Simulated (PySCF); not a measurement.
Gas-phase reaction: 2 GaCl3 + GaH = H + 3 GaCl2

Energies from PySCF (xtb for GFN2), thermal terms from the rigid-rotor harmonic-oscillator model, ideal gas at 1 bar. † marks an energy on the PBE0/def2-TZVP geometry and frequencies; other levels use their own. MP2 and CCSD(T) freeze the core. Open shells (unrestricted): H (multiplicity 2), GaCl2 (multiplicity 2); the rest are closed-shell singlets. GFN2 has no spin-polarisation term. Ga: all electrons, no relativistic terms. GaH, GaCl2: computed as isolated molecules; such fragments, hydroxides, amides, oligomers or adducts are transient or little studied in the gas. MP2 isn't extrapolated to the basis-set limit. CCSD(T) isn't extrapolated to the basis-set limit.

MP2/def2-SVP† gives ΔH°(298 K) = 418 kJ.

**Question.** What do CCSD(T)/def2-TZVPP†, M06-2X/def2-TZVP†, GFN2-xTB give?

**Answer.** CCSD(T)/def2-TZVPP†: 437 kJ; M06-2X/def2-TZVP†: 395 kJ; GFN2-xTB: 428 kJ. For scale, ΔH°(298 K) is 418 kJ at this level, 425 kJ at ωB97M-V/def2-TZVP†, and runs from 287 to 439 kJ over the 20 levels computed.
